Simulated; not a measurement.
# Quick settings and what they miss: NbSi2 (P1, 9 atoms in the cell)

Self-consistent single point.

```xyz
9
Lattice="4.8062 0.0000 0.0000 -2.4031 4.1623 0.0000 0.0000 0.0000 6.5864" Properties=species:S:1:pos:R:3 pbc="T T T"
Nb    -1.2008     2.0670     1.1078
Nb     2.4479     0.0309     3.2976
Nb     1.1871     2.0633     5.4862
Si     2.3939     2.8307     3.2988
Si    -1.2649     3.4993     5.4802
Si     1.1013     0.6880     1.1155
Si     0.0220     1.3127     3.2747
Si     3.6563     0.6614     5.4775
Si     1.2697     3.4958     1.1004
```

Level of theory: PBEsol, PAW files made with PBE (plane waves).

Base settings: basis.ecutwfc = 420 eV; kpoints.mp_grid.grid = 6 6 4; hamiltonian.xc = pbesol; hamiltonian.pseudopotentials = {kind: paw} (the program's default PAW files); scf.occupations.method = methfessel_paxton; scf.occupations.width = 0.272 eV.

Tight run (finer mesh or higher cutoff; not a proven limit): basis.ecutwfc: 420 eV → 590 eV; kpoints.mp_grid.grid: 6 6 4 → 9 9 6; scf.convergence.dr2_threshold: default (1e-07 eV) → 1e-09 eV. It gave Fermi level (on the code's own zero) 14.34 eV; pressure -2.86 GPa; largest force (vector length) 0.950 eV/Å.

Quick runs, as changes from the base:
- A: the base itself
- B: basis.ecutwfc: 420 eV → 335 eV; kpoints.mp_grid.grid: 6 6 4 → 2 2 2; scf.occupations.method: methfessel_paxton → fermi_dirac; scf.occupations.width: 0.272 eV → 0.2 eV; scf.convergence.dr2_threshold: default (1e-07 eV) → 0.001 eV
- C: basis.ecutwfc: 420 eV → 210 eV; kpoints.mp_grid.grid: 6 6 4 → 2 2 2; scf.occupations.width: 0.272 eV → 0.2 eV
- D: basis.ecutwfc: 420 eV → 295 eV; kpoints.mp_grid.grid: 6 6 4 → 4 4 4; hamiltonian.xc: pbesol → lda; scf.occupations.method: methfessel_paxton → fermi_dirac [LDA (PW92)]
- E: basis.ecutwfc: 420 eV → 250 eV; kpoints.mp_grid.grid: 6 6 4 → 3 3 3; hamiltonian.xc: pbesol → lda; scf.occupations.method: methfessel_paxton → fermi_dirac; scf.occupations.width: 0.272 eV → 0.136 eV [LDA (PW92)]
- F: basis.ecutwfc: 420 eV → 210 eV; kpoints.mp_grid.grid: 6 6 4 → 4 4 4

Energies are extrapolated to zero smearing width, which holds to low order in the width alone.

Dashes: energy of D, E, another energy zero.

† marks runs with another functional, U, potentials or spin treatment: their distance from the tight run is not a convergence error alone.

The count of work is k-points × plane waves × bands × iterations; it is no time. 

Pressures in the table are the program's without its Pulay estimate, at a fixed set of plane waves; the tight run's value above holds the estimate.

The starting cell comes from a database of computed structures (which also holds hypothetical and non-ambient phases and stackings), without a prior relaxation at this level. Its atoms were displaced at random from the sites of space group no. 180. Spin polarisation is off.

```csv
run,energy less tight (meV/atom),pressure less tight (GPa),largest miss in a force vector (eV/Å),count of work / tight
A,0.1,0.00,0.028,0.18
B,-32.7,-1.08,0.234,0.011
C,477.0,-28.01,0.314,0.0061
D†,–,-4.15,0.099,0.049
E†,–,-10.79,0.060,0.016
F,491.7,-26.71,0.050,0.027
```

Among the runs at the tight run's level, the energy misses run from 0.1 to 491.7 meV/atom.

Keys are those of the program.
